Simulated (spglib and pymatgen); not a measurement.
Space group Pnma (No. 62); a = 6.5137 Å, b = 5.0394 Å, c = 9.7581 Å, α = β = γ = 90.00°

| atom | site | symmetry | x | y | z |
|---|---|---|---|---|---|
| Er | 4c | .m. | 0.0349 | 0.7500 | 0.2844 |
| Er | 4c | .m. | 0.3227 | 0.2500 | 0.4423 |
| Re | 4c | .m. | 0.2818 | 0.2500 | 0.1323 |
| C | 4c | .m. | 0.1754 | 0.2500 | 0.9488 |
| C | 4c | .m. | 0.0497 | 0.2500 | 0.2590 |

**Question.** Decompose the zone-centre vibrations into irreducible representations and say which are IR or Raman active.

**Answer.** Point group mmm, 20 atoms in the primitive cell, 60 modes. Γ = 10Ag + 5B1g + 10B2g + 5B3g + 5Au + 10B1u + 5B2u + 10B3u. Acoustic: B1u + B2u + B3u. IR active: 9B1u + 4B2u + 9B3u. Raman active: 10Ag + 5B1g + 10B2g + 5B3g. Silent: 5Au. (Labels as in phonopy's character tables, standard setting.)

**Question.** Which tensor components does the point group allow?

**Answer.** 
* **Point group**: mmm
* **Centre of inversion**: yes
* **Chiral (Sohncke) group**: no
* **Spontaneous polarisation**: forbidden
* **Dielectric tensor**: 3 independent; non-zero ε11, ε22, ε33
* **Piezoelectric tensor**: all zero
* **Elastic tensor**: 9 independent; non-zero C11, C12, C13, C22, C23, C33, C44, C55, C66

(Cartesian frame: a along x, b in the xy plane; Voigt indices.)

The structure is the DFT-relaxed one (GGA, GGA+U or r2SCAN) of Materials Project entry mp-20799. By spglib and pymatgen, symprec 0.01 Å.
